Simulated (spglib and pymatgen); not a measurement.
Space group Imma (No. 74); a = 5.739 Å, b = 5.753 Å, c = 8.470 Å, α = 90.00°, β = 90.00°, γ = 90.00°

```csv
atom,site,symmetry,x,y,z
Li,4e,mm2,0.0000,0.2500,0.1311
Mn,4b,2/m..,0.0000,0.0000,0.5000
Ni,4d,.2/m.,0.2500,0.2500,0.7500
O,8i,.m.,0.2226,0.2500,0.5017
O,8h,m..,0.0000,0.0286,0.7291
```

Problem. Do the factor-group analysis of the Γ-point phonons.

Solution. Point group mmm, 14 atoms in the primitive cell, 42 modes. Γ = 5Ag + 2B1g + 4B2g + 4B3g + 4Au + 9B1u + 7B2u + 7B3u. Acoustic: B1u + B2u + B3u. IR active: 8B1u + 6B2u + 6B3u. Raman active: 5Ag + 2B1g + 4B2g + 4B3g. Silent: 4Au. (Labels as in phonopy's character tables, standard setting.)

The structure is the DFT-relaxed one (GGA, GGA+U or r2SCAN) of Materials Project entry mp-756366. By spglib and pymatgen, symprec 0.01 Å.
